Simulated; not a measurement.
Related cells compared by their size of the site moment on metal.

Cell A: MnO (R-3m), 4 atoms in the cell; moments up on 1 and down on 1 atoms, k-point mesh 12×12×12 on the run's own vectors.
```
CELL_PARAMETERS angstrom
     -1.59136     2.75631     0.00000
     -3.18271     0.00000     0.00000
     -1.59136     0.91877     4.96262
ATOMIC_POSITIONS crystal
  Mn 0.00000 0.00000 0.00000
  O  0.75000 0.75000 0.75000
  Mn 0.50000 0.50000 0.50000
  O  0.25000 0.25000 0.25000
```
Directions of the spins with PBE, in the order of the atoms (0 for none): + 0 - 0.

Cell B: FeO (R-3m), 4 atoms in the cell; metallic (partly filled levels) with PBE; moments up on 1 and down on 1 atoms, k-point mesh 14×14×14 on the run's own vectors.
```
CELL_PARAMETERS angstrom
     -1.43240     2.48099     0.00000
     -2.86480     0.00000     0.00000
     -1.43240     0.82700     5.46271
ATOMIC_POSITIONS crystal
  Fe 0.00000 0.00000 0.00000
  O  0.75000 0.75000 0.75000
  Fe 0.50000 0.50000 0.50000
  O  0.25000 0.25000 0.25000
```
Directions of the spins with PBE, in the order of the atoms (0 for none): + 0 - 0.

Cell C: CoO (R-3m), 4 atoms in the cell; metallic (partly filled levels) with PBE; moments up on 1 and down on 1 atoms, k-point mesh 14×14×14 on the run's own vectors.
```xyz
4
Lattice="-1.4135 2.4482 0.0000 -2.8269 0.0000 0.0000 -1.4135 0.8161 5.3378" Properties=species:S:1:pos:R:3 pbc="T T T"
Co    -1.4135     0.8161     5.3378
O     -4.2404     2.4482     4.0033
Co    -2.8269     1.6321     2.6689
O     -1.4135     0.8161     1.3344
```
Directions of the spins with PBE, in the order of the atoms (0 for none): + 0 - 0.

Cell D: NiO (distorted rock salt, R-3m), 4 atoms in the cell; moments up on 1 and down on 1 atoms, k-point mesh 14×14×14 on the run's own vectors.
```xyz
4
Lattice="-1.4854 2.5729 0.0000 -2.9709 0.0000 0.0000 -1.4854 0.8576 4.8195" Properties=species:S:1:pos:R:3 pbc="T T T"
Ni    -2.9709     3.4305     4.8195
O     -1.4854     0.8576     1.2049
Ni    -2.9709     1.7152     2.4098
O     -4.4563     2.5729     3.6146
```
Directions of the spins with PBE, in the order of the atoms (0 for none): + 0 - 0.

Plane-wave PAW calculations with the program, its default PAW set, cutoff 420 eV, 500 eV for r2SCAN. The structures are at rest with PBE; other levels are single points on them. Neutral cells; Fermi-Dirac smearing of at most 0.05 eV in the solids, energies taken to zero width. The lattices are those relaxed with PBE, so at other levels the solids can be strained, which adds to the spread. The d electrons get no Hubbard U. Spin states are those reached from the starting moments, not proven ground states. A dispersion term ran beside these levels; it doesn't touch the electrons. Spin density integrated in a sphere around each atom; mean over the atoms, with the range where they differ.

**Question.** Give the size of the site moment on metal (μB) at the level PBE, cell by cell.

**Answer.** 
| system | PBE |
|---|---|
| A | 4.04 |
| B | 3.27 |
| C | 2.34 |
| D | 1.37 |

With PBE the value is lowest for D and highest for A.

**Question.** And at the other levels?

**Answer.** 
```tsv
system	r2SCAN
A	4.19
B	3.44
C	2.49
D	1.58
```

With r2SCAN the value is lowest for D and highest for A.
